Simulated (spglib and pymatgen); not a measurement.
Simulated powder pattern, Cu Kα, λ = 1.54184 Å (kinematic, ideal powder, no thermal factors, no anomalous dispersion; the 14 strongest lines at most, above 1 %, up to 2θ = 90°):

```
2θ (°)  I/Imax (%)
------  ----------
17.05           31
23.08           26
25.69           34
25.96           62
26.74           22
27.09           35
27.66           39
29.25          100
31.41           47
31.47           41
33.66           32
41.95           26
49.22           25
51.72           23
```

Task: To which candidate does the pattern belong?
(A) CaNiAsHO5, P2₁2₁2₁ (No. 19), a = 5.9995 Å, b = 7.5268 Å, c = 9.0151 Å, α = β = γ = 90.00°
(B) CaMnAs2H6O10, P-1 (No. 2), a = 7.0512 Å, b = 7.7450 Å, c = 8.5775 Å, α = 84.60°, β = 82.10°, γ = 81.57°
(C) Ca2MnAs2H4O10, P2₁/c (No. 14), a = 5.9545 Å, b = 13.1673 Å, c = 5.7917 Å, α = γ = 90.00°, β = 108.13°
(D) Ca2CuAs2H4O10, P2₁/c (No. 14), a = 6.0201 Å, b = 12.8552 Å, c = 5.8812 Å, α = γ = 90.00°, β = 111.19°

Result: C, Ca2MnAs2H4O10, P2₁/c (No. 14), a = 5.9545 Å, b = 13.1673 Å, c = 5.7917 Å, α = γ = 90.00°, β = 108.13°

Other candidates: CaNiAsHO5, DFT-relaxed, Materials Project mp-505457; Ca2CuAs2H4O10, DFT-relaxed, Materials Project mp-1202137; CaMnAs2H6O10, DFT-relaxed, Materials Project mp-780696.

Coordinates from mp-23716 of the Materials Project (computed, not measured). (spglib and pymatgen; tolerance 0.01 Å.)
